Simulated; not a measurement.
Input (CCSD(T)/def2-SVPD):

Input for the program:
```yaml
crystal:
  periodic: [false, false, false]
  atoms:
    - {symbol: Pb, position_ang: [0.00598624, -0.00793743, 0.79534056]}
    - {symbol: Br, position_ang: [1.21098420, -1.82920560, -0.95920018]}
    - {symbol: Br, position_ang: [-1.22500910, 1.84780187, -0.90416912]}
basis:
  gaussian:
    orbitals: def2-SVPD
total_charge: -1
magnetization: {spin_polarized: true, initial_magnetization: 1}
correlation: {method: ccsd_t, electrons: outside_noble_gas}
output: {forces: true}
```

End of the output:

```
integrals: 0.33 GiB planned
1207 factors; integrals over basis functions are off by at most 1.8e-4 eV
mean field: 1.14 GiB planned
mean field evaluation 1: about -145205.4959 eV, gradient 8.6e0 eV
mean field evaluation 2: about -145205.5320 eV, gradient 8.6e0 eV
mean field evaluation 4: about -145206.1996 eV, gradient 1.0e0 eV
mean field evaluation 8: about -145206.2249 eV, gradient 6.9e-2 eV
mean field evaluation 16: about -145205.4952 eV, gradient 8.6e0 eV
mean field evaluation 32: about -145203.2141 eV, gradient 6.0e0 eV
mean field evaluation 64: about -145204.1906 eV, gradient 1.0e-1 eV
mean field evaluation 96: about -145203.8969 eV, gradient 5.9e0 eV
mean field evaluation 128: about -145202.9572 eV, gradient 2.5e-4 eV
mean field -145206.22505652 eV, -5336.2303465128 hartree, gradient 1.1e-6 eV, S^2 0.760450; 4 other end points of the search recorded, 0 dependent functions left out
determinant -145206.22505652 eV, -5336.2303465128 hartree, with singles and doubles -145215.37362077 eV, -5336.5665500480 hartree
determinant -145204.80353207 eV, -5336.1781064527 hartree, with singles and doubles -145214.07946744 eV, -5336.5189907903 hartree
determinant -145204.19103503 eV, -5336.1555976018 hartree, with singles and doubles -145213.50522034 eV, -5336.4978875985 hartree
37 core orbitals not correlated
reference -145206.22505652 eV, -5336.2303465128 hartree; 10, 9 occupied and 67, 68 virtual orbitals, 1207 factors
densities: 0.87 GiB planned
second order -8.40703927 eV of doubles, -0.00000000 eV of singles
coupled cluster: 0.59 GiB planned
cycle   1  -9.13389649 eV  change   -1.9e-1 eV  update   2.6e-2
cycle   2  -9.14913864 eV  change   -1.5e-2 eV  update   6.9e-3
cycle   3  -9.15145138 eV  change   -2.3e-3 eV  update   3.4e-3
cycle   4  -9.15204704 eV  change   -6.0e-4 eV  update   7.9e-4
cycle   5  -9.15203500 eV  change    1.2e-5 eV  update   2.8e-4
cycle   6  -9.15207727 eV  change   -4.2e-5 eV  update   1.2e-4
cycle   7  -9.15208962 eV  change   -1.2e-5 eV  update   4.8e-5
cycle   8  -9.15208395 eV  change    5.7e-6 eV  update   1.7e-5
cycle   9  -9.15208249 eV  change    1.5e-6 eV  update   6.1e-6
cycle  10  -9.15208269 eV  change   -2.0e-7 eV  update   2.3e-6
cycle  11  -9.15208280 eV  change   -1.1e-7 eV  update   9.5e-7
cycle  12  -9.15208280 eV  change   -3.2e-9 eV  update   3.9e-7
perturbative correction -0.28180971 eV, -0.0103563159 hartree
the calculation of the forces begins
Total energy: -145215.65894904 eV, -5336.5770356683 hartree
Atom 0 at     0.005986    -0.007937     0.795341 Å, force     0.002834    -0.003757     0.376489 eV/Å
Atom 1 at     1.210984    -1.829206    -0.959200 Å, force     0.116786    -0.176543    -0.190915 eV/Å
Atom 2 at    -1.225009     1.847802    -0.904169 Å, force    -0.119620     0.180300    -0.185574 eV/Å
Dipole moment:     0.006811    -0.009031     0.904898 e Å
```
